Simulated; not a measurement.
**Habitual settings against a tight run: PdAu3 (P1, 4 atoms in the cell)**

Self-consistent single point.

```yaml
crystal:
  lattice:
    - [4.07108, 0.00000, 0.00000]
    - [0.00000, 4.07108, 0.00000]
    - [0.00000, 0.00000, 4.07108]
  atoms:
    - { symbol: Pd, position: [0.99578, 0.99980, 0.00529] }
    - { symbol: Au, position: [0.01770, 0.47112, 0.48969] }
    - { symbol: Au, position: [0.51592, 0.02353, 0.50996] }
    - { symbol: Au, position: [0.47060, 0.50555, 0.99506] }
```

Method: PBEsol, default PAW files made with PBE (plane waves).

Base settings: basis.ecutwfc = 420 eV; kpoints.mp_grid.grid = 7 7 7; hamiltonian.xc = pbesol; hamiltonian.pseudopotentials = {kind: paw} (the program's default PAW files); scf.occupations.method = cold; scf.occupations.width = 0.1 eV.

Tight run (finer mesh or higher cutoff; not a proven limit): basis.ecutwfc: 420 eV → 590 eV; kpoints.mp_grid.grid: 7 7 7 → 10 10 10; scf.convergence.dr2_threshold: default (1e-07 eV) → 1e-09 eV. It gave Fermi level (on the code's own zero) 19.37 eV; pressure -2.72 GPa; largest force (vector length) 1.401 eV/Å.

Quick runs, as changes from the base:
- A: the base itself
- B: basis.ecutwfc: 420 eV → 250 eV; kpoints.mp_grid.grid: 7 7 7 → 1 1 1; hamiltonian.xc: pbesol → lda [LDA (PW92)]
- C: basis.ecutwfc: 420 eV → 210 eV; kpoints.mp_grid.grid: 7 7 7 → 2 2 2
- D: basis.ecutwfc: 420 eV → 250 eV; kpoints.mp_grid.grid: 7 7 7 → 6 6 6; kpoints.mp_grid.shift: default → 0.5 0.5 0.5
- E: basis.ecutwfc: 420 eV → 295 eV; kpoints.mp_grid.grid: 7 7 7 → 4 4 4; scf.occupations.width: 0.1 eV → 0.2 eV
- F: basis.ecutwfc: 420 eV → 210 eV; kpoints.mp_grid.grid: 7 7 7 → 8 8 8; scf.occupations.method: cold → methfessel_paxton; scf.occupations.width: 0.1 eV → 0.5 eV; scf.convergence.dr2_threshold: default (1e-07 eV) → 0.001 eV

Energies are extrapolated to zero smearing width, which holds to low order in the width alone.

Dashes: energy of B, another energy zero.

† marks runs with another functional, U, potentials or spin treatment: their distance from the tight run is not a convergence error alone.

The count of work is k-points × plane waves × bands × iterations; it is no time. 

Pressures in the table are the program's without its Pulay estimate, at a fixed set of plane waves; the tight run's value above holds the estimate.

The starting cell comes from a database of computed structures (which also holds hypothetical and non-ambient phases and stackings), without a prior relaxation at this level. Its atoms were displaced at random from the sites of space group no. 221. Spin polarisation is off. In the base run, forces exceed 1 eV/Å.

```tsv
run	energy less tight (meV/atom)	pressure less tight (GPa)	largest miss in a force vector (eV/Å)	count of work / tight
A	-2.5	0.05	0.007	0.18
B†	–	-26.73	5.406	0.00077
C	7095.7	-334.78	1.040	0.0041
D	1411.9	-94.19	0.435	0.053
E	162.9	-17.43	0.103	0.021
F	7137.7	-344.37	1.133	0.055
```

Among the runs at the tight run's level, the energy misses run from 2.5 to 7137.7 meV/atom.

Keys are those of the program.
